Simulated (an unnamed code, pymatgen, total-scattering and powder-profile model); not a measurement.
# Polymorphs of Be3Si2 by powder diffraction

The pattern is calculated, not measured: kinematic powder X-ray diffraction, neutral independent atoms without anomalous dispersion, Lorentz-polarisation factor of an unpolarised beam without monochromator (pymatgen; isotropic B of 0.74 Å² (Si) and 1.2 Å² (Be)).

Reference patterns for Co Kα1 X-rays, λ = 1.78896 Å (the strongest 22 lines at most, each phase's strongest in the range = 100):

A. Be3Si2: P-6m2, a = 3.832 Å, c = 4.511 Å, 5 atoms in the cell, 2.41 g/cm³.

```
2θ (°)   d (Å)      I  hkl
 22.87  4.5112    1.6  001
 31.27  3.3188   19.1  100
 39.10  2.6733  100.0  101
 46.73  2.2556   12.8  002
 55.66  1.9161   45.8  110
 57.30  1.8655   28.0  102
 65.24  1.6594    2.2  200
 70.11  1.5574   16.1  201
 75.54  1.4603   17.2  112
 81.54  1.3697   10.5  103
 84.01  1.3366    9.1  202
 90.97  1.2544    1.8  210
 95.49  1.2085   15.4  211
104.96  1.1278    3.2  004
106.79  1.1143    6.9  203
107.91  1.1063    9.4  300
109.36  1.0963   12.5  212
113.79  1.0678    1.5  104
```

B. Be3Si2: P-3m1, a = 3.605 Å, c = 4.998 Å, 5 atoms in the cell, 2.46 g/cm³.

| 2θ (°) | d (Å) | I | hkl |
| --- | --- | --- | --- |
| 20.62 | 4.9980 | 21.4 | 001 |
| 33.30 | 3.1223 | 48.4 | 100 |
| 39.48 | 2.6480 | 100.0 | 101 |
| 54.58 | 1.9510 | 88.2 | 012 |
| 59.50 | 1.8027 | 53.1 | 110 |
| 63.67 | 1.6957 | 6.9 | 111 |
| 64.95 | 1.6660 | 6.8 | 003 |
| 69.91 | 1.5611 | 4.8 | 200 |
| 73.78 | 1.4901 | 14.3 | 021 |
| 74.97 | 1.4698 | 4.5 | 013 |
| 85.00 | 1.3240 | 23.7 | 202 |
| 91.43 | 1.2495 | 3.1 | 004 |
| 93.95 | 1.2235 | 15.8 | 113 |
| 98.57 | 1.1801 | 4.3 | 210 |
| 100.90 | 1.1601 | 8.3 | 104 |
| 102.30 | 1.1485 | 14.6 | 211 |
| 103.48 | 1.1392 | 2.4 | 203 |
| 113.91 | 1.0671 | 33.6 | 122 |
| 118.51 | 1.0408 | 13.6 | 300 |

All phases are invented structures, not known compounds.

Simulated profile: kinematic lines, pseudo-Voigt shape with a Gaussian part from the instrument and a Lorentzian part 0.9λ/(D cos θ) + 4ε tan θ from the sample; no absorption or asymmetry.

The scan: Cu Kα1 X-rays, λ = 1.5406 Å; 5° to 90° in steps of 0.02°; instrument width H² = U tan²θ + V tan θ + W with U = 0.012, V = -0.00524, W = 0.00469 deg²; strongest peak 3000 counts, Poisson noise, background 1 % of it at low angle. Picked peaks:

```
2θ (°)  height
19.655     2.0
26.842    20.0
33.495   100.0
39.936    12.4
47.405    43.1
48.777    27.2
55.331     1.5
59.290    13.8
63.672    13.5
68.443     8.0
70.384     7.1
75.776     1.2
79.193     8.8
86.129     1.6
87.469     3.1
88.249     4.2
89.283     5.6
```

**Question.** Which of the listed phases is the sample?

A (Be3Si2, P-6m2): its lines 101 (d = 2.673 Å) at 33.50°, 110 (d = 1.916 Å) at 47.40°, 102 (d = 1.865 Å) at 48.78° and 112 (d = 1.460 Å) at 63.67° stand free of the others.

The sample is form A alone (crystallites of 200 nm and microstrain 0.0002).

Measured cost of this study's runs, whether or not they are used above (Be3Si2), all on 4 threads of Arm Neoverse V1, shared host:

| program | run | level | atoms | k-mesh | cutoff | runs | wall time |
| --- | --- | --- | --- | --- | --- | --- | --- |
| pymatgen | X-ray powder pattern | – | – | – | – | 2 | 1.4 s each |
| unnamed code | cell relaxation | PBEsol | 5 | 8×8×6 | 420 eV | 1 | 4.4 s |
| unnamed code | cell relaxation | PBEsol | 5 | 9×9×6 | 420 eV | 1 | 10 s |

[Logs are printed without paths, hosts, clocks, repeated set-up lines and the standing remarks that a program may print on its own settings, such as how far it seeks lower states.]

[A formula made up here can match a known compound.]
